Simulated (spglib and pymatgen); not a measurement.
Space group Cc (No. 9); a = 12.340 Å, b = 7.302 Å, c = 12.320 Å, α = γ = 90.00°, β = 109.41°

```json
[
 {"atom": "In", "site": "4a", "symmetry": "1", "x": "0.2389", "y": "0.0648", "z": "0.7671"},
 {"atom": "In", "site": "4a", "symmetry": "1", "x": "0.4199", "y": "0.0944", "z": "0.5694"},
 {"atom": "Si", "site": "4a", "symmetry": "1", "x": "0.1721", "y": "0.2311", "z": "0.0103"},
 {"atom": "Ag", "site": "4a", "symmetry": "1", "x": "0.1004", "y": "0.2888", "z": "0.4213"},
 {"atom": "Ag", "site": "4a", "symmetry": "1", "x": "0.3961", "y": "0.4096", "z": "0.2632"},
 {"atom": "S", "site": "4a", "symmetry": "1", "x": "0.4095", "y": "0.2395", "z": "0.7509"},
 {"atom": "S", "site": "4a", "symmetry": "1", "x": "0.1244", "y": "0.4722", "z": "0.0843"},
 {"atom": "S", "site": "4a", "symmetry": "1", "x": "0.2923", "y": "0.2260", "z": "0.3818"},
 {"atom": "S", "site": "4a", "symmetry": "1", "x": "0.1016", "y": "0.0021", "z": "0.5661"},
 {"atom": "S", "site": "4a", "symmetry": "1", "x": "0.3548", "y": "0.2394", "z": "0.0599"},
 {"atom": "S", "site": "4a", "symmetry": "1", "x": "0.0999", "y": "0.7452", "z": "0.3275"}
]
```

Problem. Expand the sites to the full conventional cell.

Solution. 44 atoms, in fractional coordinates:

```tsv
atom	x	y	z
In	0.2389	0.0648	0.7671
In	0.2389	0.9352	0.2671
In	0.7389	0.4352	0.2671
In	0.7389	0.5648	0.7671
In	0.4199	0.0944	0.5694
In	0.4199	0.9056	0.0694
In	0.9199	0.4056	0.0694
In	0.9199	0.5944	0.5694
Si	0.1721	0.2311	0.0103
Si	0.1721	0.7689	0.5103
Si	0.6721	0.2689	0.5103
Si	0.6721	0.7311	0.0103
Ag	0.1004	0.2888	0.4213
Ag	0.1004	0.7112	0.9213
Ag	0.6004	0.2112	0.9213
Ag	0.6004	0.7888	0.4213
Ag	0.3961	0.4096	0.2632
Ag	0.3961	0.5904	0.7632
Ag	0.8961	0.0904	0.7632
Ag	0.8961	0.9096	0.2632
S	0.4095	0.2395	0.7509
S	0.4095	0.7605	0.2509
S	0.9095	0.2605	0.2509
S	0.9095	0.7395	0.7509
S	0.1244	0.4722	0.0843
S	0.1244	0.5278	0.5843
S	0.6244	0.0278	0.5843
S	0.6244	0.9722	0.0843
S	0.2923	0.2260	0.3818
S	0.2923	0.7740	0.8818
S	0.7923	0.2740	0.8818
S	0.7923	0.7260	0.3818
S	0.1016	0.0021	0.5661
S	0.1016	0.9979	0.0661
S	0.6016	0.4979	0.0661
S	0.6016	0.5021	0.5661
S	0.3548	0.2394	0.0599
S	0.3548	0.7606	0.5599
S	0.8548	0.2606	0.5599
S	0.8548	0.7394	0.0599
S	0.0999	0.2548	0.8275
S	0.0999	0.7452	0.3275
S	0.5999	0.2452	0.3275
S	0.5999	0.7548	0.8275
```

Structure: Materials Project mp-558407, relaxed with DFT. (spglib and pymatgen; tolerance 0.01 Å.)
